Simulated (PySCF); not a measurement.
Gas-phase reaction: SnH2 + 2 Cl2 → SnCl4 + 2 H

Energies from PySCF (xtb for GFN2), thermal terms from the rigid-rotor harmonic-oscillator model, ideal gas at 1 bar. † marks an energy on the PBE0/def2-TZVP geometry and frequencies; other levels use their own. CCSD(T) freezes the core. Open shells (unrestricted): H (multiplicity 2); the rest are closed-shell singlets. GFN2 has no spin-polarisation term. Sn: scalar-relativistic def2 core potential, no spin-orbit coupling. SnH2: computed as isolated molecules; such fragments, hydroxides, amides, oligomers or adducts are transient or little studied in the gas. CCSD(T) isn't extrapolated to the basis-set limit; its ΔH°(298 K) is -334.7 kJ in def2-SVP and -299.5 kJ in def2-TZVPP. The harmonic model lacks anharmonicity and excited electronic states, which grow with temperature; levels with a mode under 35 cm⁻¹ are left out. Soft modes under 120 cm⁻¹ make the harmonic entropy rough for SnCl4.

ΔH° and ΔS° at 298 K: BLYP/def2-TZVP† -214 kJ, -78 J/K; CCSD(T)/def2-SVP† -335 kJ, -78 J/K; CCSD(T)/def2-TZVPP† -299 kJ, -78 J/K; GFN2-xTB 66 kJ, -65 J/K.

Question: With the heat capacities included, give log10 K (1 bar) at 800, 1000, 1200, 1400, 1600 K from BLYP/def2-TZVP†, CCSD(T)/def2-SVP†, CCSD(T)/def2-TZVPP†, GFN2-xTB.

Answer: 
| T (K) | BLYP/def2-TZVP† | CCSD(T)/def2-SVP† | CCSD(T)/def2-TZVPP† | GFN2-xTB |
|---|---|---|---|---|
| 800 | 10.6 | 18.4 | 16.1 | -7.1 |
| 1000 | 8.0 | 14.3 | 12.5 | -6.0 |
| 1200 | 6.3 | 11.6 | 10.1 | -5.2 |
| 1400 | 5.2 | 9.7 | 8.4 | -4.6 |
| 1600 | 4.3 | 8.3 | 7.1 | -4.2 |
